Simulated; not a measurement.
# 2H-TaOS monolayer in a perpendicular field, part 2 of 3

Wanted: the out-of-plane response of the 2H-TaOS monolayer. A positive field points along +c.

Plane-wave DFT, RPBE-D3(BJ), built-in PAW (the session's first sound run).

So far. Step 2 (Relaxation): The lattice constant a goes from 3.182 to 3.042 Å.

## 3. Atoms held, field 0

A sawtooth potential applies the field, turning back in the middle of the vacuum. With the dipole correction the typed value is the field outside the slab. The induced dipole is small, so the SCF threshold is tight.

The cell differs from the one that the last finished run ended in (c 29.936 → 20.778 Å).

File input.yaml:

```yaml
crystal:
  lattice:
    - [3.0415902252, 0.0, 0.0]
    - [-1.5207951126, 2.6340944029, 0.0]
    - [0.0, 0.0, 20.7775805093]
  atoms:
    - { symbol: S, position: [0.3333333333, 0.6666666667, 0.4331591927] }
    - { symbol: Ta, position: [0.0, 0.0, 0.5128244438] }
    - { symbol: O, position: [0.3333333333, 0.6666666667, 0.5668408073] }
kpoints:
  mp_grid: { grid: [18, 18, 1] }
  band_path:
    path: [[0, 0, 0], [0.5, 0, 0], [0.33333333, 0.33333333, 0], [0, 0, 0]]
    npoints: 16
hamiltonian:
  xc: rpbe
  dispersion: d3bj
scf:
  occupations: { method: fermi_dirac, width: 0.02585 }
  convergence: { dr2_threshold: 1.0e-10 }
efield:
  axis: 3
  dipole_correction: true
  ramp_position: 0.97
  ramp_width: 0.06
  amplitude: 0
output:
  dos: { projected: true, e_range: [-6, 5] }
  bader: true
  write_potential: true
  write_density: true
  volumetric_format: npy
  elf: true
```

The run is started by

```console
$ dft run input.yaml --threads 2 --pin off --max-ram 3072MiB --backend cpu --events-out ev --progress --plain --runs-dir out
```

Numbers of over 12 decimals in the logs are rounded to 6 here.

Output:

```text
[...]
Crystal: 3 atoms, lattice volume = 166.467 Å³
Basis set: ecut = 420 eV, 3189 PW (Γ)
Bands: 17, of which v1, the nominal top of the filled ones, is band 13 counted from 1 (12 counted from 0)
Symmetry: 6 space group operations
[...]
k-points: 37 of 324 (time reversal used)
[...]
SCF iter   1: F=—  HF=-11426.610262 eV  |F-HF|=—  |Δ(HF+E_count)|=         —  Δρ=4.32e-3  dr2=1.27e-1  ethr=1.77e-3  p=-0.038 e·Å  D=-4.12e-2 V/Å  ΔV_dip=0.86 eV  dr2_dipole=2.31e-2  V_vac-E_F(+/−)=5.98/5.13 eV  ⟨swp⟩=9.6  Hψ=4812  notcnv=0
efield: sawtooth ramp at fractional position 0.9700 (set: `efield.ramp_position`, or a place that a band, a saddle search or an elastic batch's reference lends), width 0.0600; the density the first Hamiltonian is built on has a dipole p = -0.038 e·Å; the dipole correction subtracts the counter field D = -4.12e-2 V/Å, which shifts the + side's vacuum level by +0.86 eV against the − side's; the planar-averaged density in the ramp window peaks in size at 1.6e-5 e/Å³
[...]
SCF iter   2: F=—  HF=-11426.604118 eV  |F-HF|=—  |Δ(HF+E_count)|=   6.14e-3  Δρ=2.24e-3  dr2=1.77e-2  ethr=5.07e-4  p=-0.022 e·Å  D=-2.36e-2 V/Å  ΔV_dip=0.49 eV  dr2_dipole=1.58e-5  V_vac-E_F(+/−)=6.24/5.75 eV  ⟨swp⟩=2.9  Hψ=1237  notcnv=0  defer=5
[...]
SCF iter  11: F=-11426.599933 eV  HF=-11426.599933 eV  |F-HF|=1.14e-9  |Δ(HF+E_count)|=   7.61e-9  Δρ=2.31e-7  dr2=4.68e-11  ethr=1.00e-12  p=-0.023 e·Å  D=-2.53e-2 V/Å  ΔV_dip=0.53 eV  dr2_dipole=1.59e-14  V_vac-E_F(+/−)=6.13/5.61 eV  ⟨swp⟩=5.2  Hψ=2232  notcnv=0
SCF 1 converged in 11 iterations: F = -11426.599933 eV  dr2 = 4.68e-11
[...]
NSCF: frozen V_eff on 49 k-points
efield: sawtooth ramp at fractional position 0.9700 (kept from the solve that this one continues, or follows in the run), width 0.0600; the density the first Hamiltonian is built on has a dipole p = -0.023 e·Å; the dipole correction subtracts the counter field D = -2.53e-2 V/Å, which shifts the + side's vacuum level by +0.53 eV against the − side's; the planar-averaged density in the ramp window peaks in size at 4.0e-6 e/Å³
WARN: The output density's exchange-correlation potential varies sharply where the density is thin. Do not read a vacuum level from v_tot or v_xc, or from such a field of the output density. On a cell that repeats whose density bears no net charge and no dipole along the vacuum's axis use v_es (v_loc + v_h of the components); under efield.dipole_correction with no amplitude use v_es + v_field, which holds any externa [...]
SCF converged after 11 iterations
Free energy (F): -11426.599933 eV
[...]
Internal energy: -11426.592973 eV  (E = F + TS)
E sigma→0 (E₀):  -11426.596453 eV
Entropy (-TS):   -0.006960 eV (-2.320 meV/atom)
Fermi energy:    -1.241305 eV
Dipole field:    D = -0.025350 V/Å  (p = -0.023321 e·Å, saw-weighted, corrected)
Work function:   Φ+ = 6.1339 eV   Φ− = 5.6073 eV
Levels:          The Fermi level and band energies are counted from a zero that moves with the ramp; work functions are not
[...]
--- Band table (eV; the first three rows and the last of 37) ---
  k-point 0: bands = [... 9 lower, -3.9749, -2.2451, -2.2451, 0.0264, 2.5752, 2.5752, 2.9043, 2.9043]
  k-point 1: bands = [... 9 lower, -3.9458, -2.4129, -2.2928, -0.0151, 2.4468, 2.5417, 2.8112, 3.0247]
  k-point 2: bands = [... 9 lower, -3.9215, -2.8112, -2.4121, -0.1900, 2.2880, 2.4948, 2.6746, 3.3165]
  k-point 36: bands = [... 9 lower, -5.6703, -4.7614, -3.5467, -0.9438, 1.9385, 3.3614, 4.5390, 5.0935]
--- Bader charges: 3 sites ---
  site symbol  charge [e]  shift [e]
     0      S     -0.8236     0.0027
     1     Ta      1.9816     0.0014
     2      O     -1.1580     0.0013
  estimated error of the sums over rays = 5.4e-4 e
```

Wall time 40 s (2 threads of AMD EPYC 7R43, shared host); peak memory 0.5 GiB.

The column dr2 measures how far the density is from self-consistency, as an energy; F and HF (Harris–Foulkes) agree once it is small.

This step gave:

| Item | Value |
| --- | --- |
| energy at zero smearing | -11426.5965 eV |
| work function, upper face | 6.134 eV |
| work function, lower face | 5.607 eV |
| dipole along the normal | -0.02332 e·Å |
| step between the vacuum levels | 0.5267 eV |

Running mean over a fixed 2.7 Å (it still follows the layers) of the planar mean; the ramp of the sawtooth is left out. Electron's electrostatic potential energy less the Fermi level against z:

```
z (Å)  electron's electrostatic potential energy less the Fermi level (eV)
  3.0                                                                 5.61
  3.5                                                                 5.61
  4.0                                                                 5.61
  4.5                                                                 5.61
  5.0                                                                 5.61
  5.5                                                                 5.60
  6.0                                                                 5.57
  6.5                                                                 5.44
  7.0                                                                 4.73
  7.5                                                                 2.63
  8.0                                                               0.0286
  8.5                                                                -2.27
  9.0                                                                -5.42
  9.5                                                                -9.62
 10.0                                                                -11.9
 10.5                                                                -12.0
 11.0                                                                -10.9
 11.5                                                                -8.59
 12.0                                                                -4.45
 12.5                                                              -0.0947
 13.0                                                                 3.11
 13.5                                                                 5.31
 14.0                                                                 6.02
 14.5                                                                 6.11
 15.0                                                                 6.13
 15.5                                                                 6.13
 16.0                                                                 6.13
 16.5                                                                 6.13
 17.0                                                                 6.13
 17.5                                                                 6.13
```

The density of states has structure finer than the step of the table below, so its rows give means over 0.2 eV, whole bins alone (the curve runs from -6 to 1.99 eV). Peaks (eV: height): -5.94: 5.52, -5.83: 4.39, -4.68: 15.6, -4.57: 9.35, -2.69: 4.27, -2.14: 10.5, -0.10: 7.57.

The density of states by energy, zero at the Fermi level; means over each step:

energy (eV), density of states (states/eV a cell) and a bar:
```
     -5.8        2.2 ########
     -5.6        1.5 #####
     -5.4        2.9 ###########
     -5.2        2.6 ##########
     -5.0        2.1 ########
     -4.8        2.5 #########
     -4.6        8.1 ##############################
     -4.4        1.4 #####
     -4.2        1.7 ######
     -4.0        2.5 #########
     -3.8        1.1 ####
     -3.6        0.7 ###
     -3.4        1.0 ####
     -3.2        0.8 ###
     -3.0        0.9 ###
     -2.8        1.4 #####
     -2.6        1.2 ####
     -2.4        1.3 #####
     -2.2        5.8 ######################
     -2.0        2.4 #########
     -1.8        1.7 ######
     -1.6        2.3 #########
     -1.4        2.2 ########
     -1.2        0.9 ###
     -1.0        0.2 #
     -0.8        0.0 
     -0.6        0.0 
     -0.4        0.2 #
     -0.2        3.1 ###########
      0.0        3.3 ############
      0.2        1.8 #######
      0.4        0.4 ##
      0.6        0.4 #
      0.8        0.3 #
      1.0        0.3 #
      1.2        0.3 #
      1.4        0.0
```

Projected DOS per atom over height of the atomic layer and energy from the Fermi level. Layers: S Ta O from below.

Ten even steps from '0' (0.00 states/eV) to '9' (3.12 states/eV), each cell a mean:
```
000
000
000
000
010
161
010
000
000
420
310
813
201
100
100
100
203
014
239
113
223
123
```
Columns: height of the atomic layer (Å) from 9 to 11.8 (not evenly spaced); rows upwards: energy from the Fermi level (eV) from -5.96 to 1.96.

The electronic bands at the labelled points (eV, zero at the Fermi level):

```
  point  band 9  band 10  band 11  band 12  band 13  band 14  band 15  band 16
      Γ   -4.76    -2.73    -1.00    -1.00     1.27     3.82     3.82     4.15
halfway   -4.51    -3.61    -2.12    -1.44     0.09     3.36     3.84     4.39
      M   -4.62    -4.60    -2.13    -1.40    -0.22     4.05     4.87     4.90
halfway   -4.66    -4.12    -2.78    -2.15     0.14     3.70     4.61     5.50
      K   -4.52    -4.43    -3.52    -2.31     0.30     3.18     4.60     5.78
halfway   -4.72    -3.60    -2.45    -1.67     0.01     3.26     4.19     4.51
      Γ   -4.76    -2.73    -1.00    -1.00     1.27     3.82     3.82     4.15
```

ELF in the ca plane at fractional y = 0.667, with atoms of S and O within 0.2 Å of it. It is the smooth field of the valence electrons, not physical close to the nuclei.

Ten even steps from '0' (0.00) to '9' (0.94), each cell a mean:
```
00000000000001233322431110000000000000000000
00000000000000123212441000000000000000000000
00000000000135777742212454200000000000000000
00000000002589987874127888631000000000000000
00000000014799951574247579741000000000000000
00000000014799940574157569741000000000000000
00000000002589987874137888631000000000000000
00000000000246788752213565310000000000000000
```
Columns run along c (16.0 Å, from fractional 0.15 to 0.92 of the cell), rows up along a (3.0 Å). Atoms in or near the plane, at fractional coordinates: S at (0.43, 0.33), O at (0.57, 0.33).

Electrostatic potential energy in the ca plane at fractional y = 0.667, with atoms of S and O within 0.2 Å of it. With pseudopotentials it is smooth inside the atoms' cores, unlike the true potential.

Ten even steps from '0' (-37 eV) to '9' (5 eV), each cell a mean:
```
99999999999999999998886434689999999999999999
99999999999999999999886433689999999999999999
99999999999999999987777655789999999999999999
99999999999999999841137777635899999999999999
99999999999999999710005887100599999999999999
99999999999999999610105887100599999999999999
99999999999999999840027777523899999999999999
99999999999999999986677655788999999999999999
```
Columns run along c (16.0 Å, from fractional 0.09 to 0.86 of the cell; values clipped at the 3rd and 97th percentile), rows up along a (3.0 Å). Atoms in or near the plane, at fractional coordinates: S at (0.43, 0.33), O at (0.57, 0.33).

Valence density in the ca plane at fractional y = 0.667, with atoms of S and O within 0.2 Å of it. It is the smooth field of the valence electrons, not physical close to the nuclei.

Ten steps, logarithmic in the rise over the least value, from '0' (0.0 e/Å³) to '9' (6.0 e/Å³), each cell a mean:
```
00000000000001233345654321000000000000000000
00000000000001223335654321000000000000000000
00000000000012345444444442100000000000000000
00000000000013566654446775200000000000000000
00000000000024655654358997310000000000000000
00000000000124654654358997410000000000000000
00000000000024566654346875310000000000000000
00000000000012345544444443100000000000000000
```
Columns run along c (16.0 Å, from fractional 0.15 to 0.92 of the cell), rows up along a (3.0 Å). Atoms in or near the plane, at fractional coordinates: S at (0.43, 0.33), O at (0.57, 0.33).

The work function of the upper face is 6.13 eV.

## 4. Atoms held, field 0.03 V/Å

input.yaml, as its differences from that of step 3:

```diff
@@ -25,6 +25,4 @@
   ramp_width: 0.06
-  amplitude: 0
+  amplitude: 0.03
 output:
-  dos: { projected: true, e_range: [-6, 5] }
-  bader: true
   write_potential: true
@@ -32,2 +30 @@
   volumetric_format: npy
-  elf: true
```

Output:

```text
[...]
Crystal: 3 atoms, lattice volume = 166.467 Å³
Basis set: ecut = 420 eV, 3189 PW (Γ)
Bands: 17, of which v1, the nominal top of the filled ones, is band 13 counted from 1 (12 counted from 0)
Symmetry: 6 space group operations
[...]
k-points: 37 of 324 (time reversal used)
[...]
--- Band table (eV; the first three rows and the last of 37) ---
  k-point 0: bands = [... 9 lower, -3.9823, -2.2516, -2.2516, 0.0210, 2.5695, 2.5695, 2.8980, 2.8980]
  k-point 1: bands = [... 9 lower, -3.9532, -2.4195, -2.2995, -0.0205, 2.4411, 2.5358, 2.8056, 3.0185]
  k-point 2: bands = [... 9 lower, -3.9288, -2.8180, -2.4188, -0.1953, 2.2811, 2.4888, 2.6702, 3.3105]
  k-point 36: bands = [... 9 lower, -5.6738, -4.7670, -3.5538, -0.9497, 1.9337, 3.3531, 4.5327, 5.0870]
[key lines of the parts left out:]
SCF converged after 13 iterations
Free energy (F): -11426.599318 eV
Fermi energy:    -1.246457 eV
Dipole field:    D = -0.019158 V/Å  (p = -0.017624 e·Å, saw-weighted, corrected)
```

Elapsed: 14 s, on 2 threads; peak memory 0.49 GiB; 28 s of CPU time.

The dipole is -0.0176 e·Å, 0.00570 e·Å from its value without field.

## 5. Atoms held, field -0.03 V/Å

input.yaml, as its differences from that of step 4:

```diff
@@ -25,3 +25,3 @@
   ramp_width: 0.06
-  amplitude: 0.03
+  amplitude: -0.03
 output:
```

Output:

```text
[...]
Crystal: 3 atoms, lattice volume = 166.467 Å³
Basis set: ecut = 420 eV, 3189 PW (Γ)
Bands: 17, of which v1, the nominal top of the filled ones, is band 13 counted from 1 (12 counted from 0)
Symmetry: 6 space group operations
[...]
k-points: 37 of 324 (time reversal used)
[...]
--- Band table (eV; the first three rows and the last of 37) ---
  k-point 0: bands = [... 9 lower, -3.9675, -2.2385, -2.2385, 0.0317, 2.5809, 2.5809, 2.9106, 2.9106]
  k-point 1: bands = [... 9 lower, -3.9384, -2.4063, -2.2863, -0.0098, 2.4523, 2.5476, 2.8168, 3.0308]
  k-point 2: bands = [... 9 lower, -3.9142, -2.8044, -2.4053, -0.1848, 2.2948, 2.5008, 2.6789, 3.3225]
  k-point 36: bands = [... 9 lower, -5.6668, -4.7559, -3.5396, -0.9380, 1.9433, 3.3695, 4.5452, 5.1000]
[key lines of the parts left out:]
SCF converged after 13 iterations
Free energy (F): -11426.600718 eV
Fermi energy:    -1.236197 eV
Dipole field:    D = -0.031533 V/Å  (p = -0.029009 e·Å, saw-weighted, corrected)
```

It took 16 s on 2 threads; peak memory 0.46 GiB; 30 s of CPU time.

The dipole is -0.0290 e·Å, -0.00569 e·Å from its value without field.

## 6. Single point, field 0.15 V/Å

input.yaml, as its differences from that of step 5:

```diff
@@ -25,3 +25,3 @@
   ramp_width: 0.06
-  amplitude: -0.03
+  amplitude: 0.15
 output:
```

Output:

```text
[...]
Crystal: 3 atoms, lattice volume = 166.467 Å³
Basis set: ecut = 420 eV, 3189 PW (Γ)
Bands: 17, of which v1, the nominal top of the filled ones, is band 13 counted from 1 (12 counted from 0)
Symmetry: 6 space group operations
[...]
k-points: 37 of 324 (time reversal used)
[...]
--- Band table (eV; the first three rows and the last of 37) ---
  k-point 0: bands = [... 9 lower, -4.0126, -2.2784, -2.2784, -0.0013, 2.5460, 2.5460, 2.8720, 2.8720]
  k-point 1: bands = [... 9 lower, -3.9835, -2.4464, -2.3265, -0.0428, 2.4164, 2.5117, 2.7817, 2.9932]
  k-point 2: bands = [... 9 lower, -3.9585, -2.8458, -2.4465, -0.2171, 2.2511, 2.4641, 2.6510, 3.2859]
  k-point 36: bands = [... 9 lower, -5.6886, -4.7897, -3.5828, -0.9737, 1.9137, 3.3197, 4.5070, 5.0606]
[key lines of the parts left out:]
SCF converged after 13 iterations
Free energy (F): -11426.598570 eV
Fermi energy:    -1.267560 eV
Dipole field:    D = 0.005610 V/Å  (p = 0.005161 e·Å, saw-weighted, corrected)
```

Run time: 16 s. Hardware: 2 threads; peak memory 0.48 GiB.

The dipole is 0.00516 e·Å, 0.0285 e·Å from its value without field.

## 7. Atoms held, field 0.25 V/Å

input.yaml, as its differences from that of step 6:

```diff
@@ -25,3 +25,3 @@
   ramp_width: 0.06
-  amplitude: 0.15
+  amplitude: 0.25
 output:
```

Output:

```text
[...]
Crystal: 3 atoms, lattice volume = 166.467 Å³
Basis set: ecut = 420 eV, 3189 PW (Γ)
Bands: 17, of which v1, the nominal top of the filled ones, is band 13 counted from 1 (12 counted from 0)
Symmetry: 6 space group operations
[...]
k-points: 37 of 324 (time reversal used)
[...]
--- Band table (eV; the first three rows and the last of 37) ---
  k-point 0: bands = [... 9 lower, -4.0385, -2.3014, -2.3014, -0.0209, 2.5257, 2.5257, 2.8498, 2.8498]
  k-point 1: bands = [... 9 lower, -4.0094, -2.4695, -2.3497, -0.0622, 2.3928, 2.4910, 2.7596, 2.9715]
  k-point 2: bands = [... 9 lower, -3.9840, -2.8696, -2.4701, -0.2359, 2.2225, 2.4430, 2.6326, 3.2648]
  k-point 36: bands = [... 9 lower, -5.7018, -4.8091, -3.6073, -0.9944, 1.8964, 3.2911, 4.4848, 5.0379]
[key lines of the parts left out:]
SCF converged after 13 iterations
Free energy (F): -11426.600036 eV
Fermi energy:    -1.285749 eV
Dipole field:    D = 0.026272 V/Å  (p = 0.024169 e·Å, saw-weighted, corrected)
```

Wall time 16 s (2 threads); peak memory 0.47 GiB; 30 s of CPU time.

The dipole is 0.0242 e·Å, 0.0475 e·Å from its value without field.

## 8. Atoms held, field -0.25 V/Å

input.yaml, as its differences from that of step 7:

```diff
@@ -25,4 +25,6 @@
   ramp_width: 0.06
-  amplitude: 0.25
+  amplitude: -0.25
 output:
+  dos: { projected: true, e_range: [-6, 5] }
+  bader: true
   write_potential: true
@@ -30 +32,2 @@
   volumetric_format: npy
+  elf: true
```

Output:

```text
[...]
Crystal: 3 atoms, lattice volume = 166.467 Å³
Basis set: ecut = 420 eV, 3189 PW (Γ)
Bands: 17, of which v1, the nominal top of the filled ones, is band 13 counted from 1 (12 counted from 0)
Symmetry: 6 space group operations
[...]
k-points: 37 of 324 (time reversal used)
[...]
k-point 2: bands = [... 9 lower, -3.8627, -2.7564, -2.3576, -0.1481, 2.3376, 2.5431, 2.7051, 3.3649]
  k-point 36: bands = [... 9 lower, -5.6432, -4.7165, -3.4887, -0.8967, 1.9771, 3.4278, 4.5889, 5.1457]
--- Bader charges: 3 sites ---
  site symbol  charge [e]  shift [e]
     0      S     -0.8135     0.0027
     1     Ta      1.9794     0.0014
     2      O     -1.1658     0.0013
  estimated error of the sums over rays = 5.3e-4 e
[key lines of the parts left out:]
SCF converged after 13 iterations
Free energy (F): -11426.611690 eV
Fermi energy:    -1.200227 eV
Dipole field:    D = -0.076876 V/Å  (p = -0.070722 e·Å, saw-weighted, corrected)
```

The job ended after 41 s (2 threads; peak memory 0.48 GiB; 80 s of CPU time).

The dipole is -0.0707 e·Å, -0.0474 e·Å from its value without field.

(Part 2 of 3 ends here.)

[Logs are printed without paths, hosts, clocks, repeated set-up lines and the standing remarks that a program may print on its own settings, such as how far it seeks lower states.]

[Hosts, paths, dates, database ids (printed as entryN), source tags and the programs' standing remarks are cut or masked in the printed files.]

[Maps of the electrostatic potential energy from the program leave out the sawtooth potential of an applied field or a dipole correction, so their vacuum need not be flat; planar profiles and work functions include it.]

[The density of states shown here was stored with 400 of the rows of the run's finer table, so its peaks can read low, often by over a quarter, or be missed, and its means over a window can be off by a tenth or more.]
